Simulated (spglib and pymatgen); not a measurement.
Hg₃(SeBr)₂ in C2/m

```cif
data_Br16Hg24Se16
_chemical_formula_sum 'Hg24 Se16 Br16'
_space_group_name_H-M_alt 'C2/m'
_space_group_IT_number 12
_space_group_name_Hall '-C 2y'
_cell_length_a 17.94187
_cell_length_b 9.52653
_cell_length_c 9.92954
_cell_angle_alpha 90.000
_cell_angle_beta 90.612
_cell_angle_gamma 90.000
loop_
_atom_site_label
_atom_site_type_symbol
_atom_site_symmetry_multiplicity
_atom_site_Wyckoff_symbol
_atom_site_fract_x
_atom_site_fract_y
_atom_site_fract_z
_atom_site_occupancy
Hg1 Hg 8 j 0.12260 0.22520 0.20410 1
Hg2 Hg 4 f 0.25000 0.25000 0.50000 1
Hg3 Hg 4 h 0.50000 0.26410 0.50000 1
Hg4 Hg 4 i 0.47430 0.00000 0.22960 1
Hg5 Hg 4 i 0.26990 0.50000 0.21470 1
Se1 Se 8 j 0.48230 0.26430 0.24640 1
Se2 Se 8 j 0.26330 0.23660 0.24610 1
Br1 Br 4 i 0.37660 0.00000 0.51700 1
Br2 Br 4 i 0.12680 0.00000 0.47650 1
Br3 Br 4 i 0.12070 0.00000 0.00740 1
Br4 Br 4 i 0.12230 0.50000 0.02740 1
```

### Question
Decompose the zone-centre vibrations into irreducible representations and say which are IR or Raman active.

### Answer
Point group 2/m, 28 atoms in the primitive cell, 84 modes. Γ = 22Ag + 17Bg + 19Au + 26Bu. Acoustic: Au + 2Bu. IR active: 18Au + 24Bu. Raman active: 22Ag + 17Bg. Silent: none. (Labels as in phonopy's character tables, standard setting.)

### Question
Can this crystal be polar, piezoelectric or chiral, and how many independent tensor components has it?

### Answer
* **Point group**: 2/m
* **Centre of inversion**: yes
* **Chiral (Sohncke) group**: no
* **Spontaneous polarisation**: forbidden
* **Dielectric tensor**: 4 independent; non-zero ε11, ε22, ε33, ε13
* **Piezoelectric tensor**: all zero
* **Elastic tensor**: 13 independent; non-zero C11, C12, C13, C15, C22, C23, C25, C33, C35, C44, C46, C55, C66

(Cartesian frame: b along y, a along x; Voigt indices.)

Coordinates from mp-31075 of the Materials Project (computed, not measured). Worked out with spglib and pymatgen to 0.01 Å.
